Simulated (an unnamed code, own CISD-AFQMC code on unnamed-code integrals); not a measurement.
CH2O, SMILES `[CH]O` (excited triplet; H–C–O–H torsion 102°) (charge 0, multiplicity 3). This triplet is an excited state, 0.95 eV above the relaxed singlet at the level composite: frozen-core CCSD(T) with HF/cc-pVQZ and the correlation energy extrapolated as X^-3 from cc-pVTZ and cc-pVQZ, plus phaseless AFQMC minus CCSD(T) in cc-pVTZ // PBE0-D3(BJ)/def2-TZVP (unnamed code).

Cartesian coordinates (Å):
SMILES: [CH]O
```xyz
4

C      0.5525     0.2758    -0.2387
O     -0.6646     0.2921     0.2863
H      1.3879    -0.2998     0.1636
H     -1.2758    -0.2682    -0.2112
```
Charge 0, spin multiplicity 3.

Frozen-core correlation energies in cc-pVDZ at a geometry from PBE0-D3(BJ)/def2-TZVP, on an HF energy of -113.78948 Ha (<S^2> = 2.01). Wave-function levels are from the unnamed code, the walk from an own CISD-AFQMC code on the unnamed code integrals (time step 0.005/Ha, trial state from CCSD amplitudes, largest double 0.02).

```tsv
level	correlation energy (mHa)
MP2	-276.7
CCSD	-297.6
CCSD(T)	-304.3
CCSDT(Q)	-305.5
```

### Question
What correlation energy does phaseless AFQMC give, and where does it lie among these levels?

### Answer
-305.7 ± 0.4 mHa (one standard error). AFQMC minus each level: MP2 -29.0 mHa, CCSD -8.1 mHa, CCSD(T) -1.4 mHa, CCSDT(Q) -0.2 mHa.
